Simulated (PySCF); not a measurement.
Gas-phase reaction: 2 Ga2O + 4 H → 4 GaH + O2

Method: PySCF energies plus ideal-gas RRHO corrections (1 bar). † marks an energy on the PBE0/def2-TZVP geometry and frequencies; other levels use their own. MP2 and CCSD(T) freeze the core. 6-31G* has spherical d functions here. Open shells (unrestricted): H (multiplicity 2), O2 (multiplicity 3); the rest are closed-shell singlets. Ga: all electrons, no relativistic terms. GaH: computed as isolated molecules; such fragments, hydroxides, amides, oligomers or adducts are transient or little studied in the gas. MP2 isn't extrapolated to the basis-set limit; its ΔH°(298 K) is 279.9 kJ in def2-SVP and 291.7 kJ in def2-TZVPP. CCSD(T) isn't extrapolated to the basis-set limit; its ΔH°(298 K) is 166.1 kJ in def2-SVP and 166.7 kJ in def2-TZVPP. The harmonic model lacks anharmonicity and excited electronic states, which grow with temperature; levels with a mode under 35 cm⁻¹ are left out. Soft modes under 120 cm⁻¹ make the harmonic entropy rough for Ga2O.

| level | ΔE electronic, kJ | ΔH°(298 K), kJ | ΔS°(298 K), J/K | ΔG°(1000 K), kJ |
|---|---|---|---|---|
| BLYP/def2-TZVP† | 93 | 116 | -29 | 169 |
| CCSD(T)/def2-SVP† | 143 | 166 | -29 | 218 |
| HF/6-31G* | 170 | 197 | -37 | 257 |
| HF/def2-TZVP† | 195 | 218 | -29 | 271 |
| MP2/def2-TZVPP† | 268 | 292 | -29 | 344 |
| PBE0/def2-SVP† | 127 | 150 | -29 | 203 |
| PBE0/def2-TZVP | 126 | 149 | -29 | 202 |
| ωB97M-V/def2-TZVP† | 127 | 151 | -29 | 203 |
| ωB97X-V/def2-TZVP† | 117 | 141 | -29 | 193 |
ΔH° is lowest at BLYP/def2-TZVP† and highest at MP2/def2-TZVPP†. No reference value is set beside these.
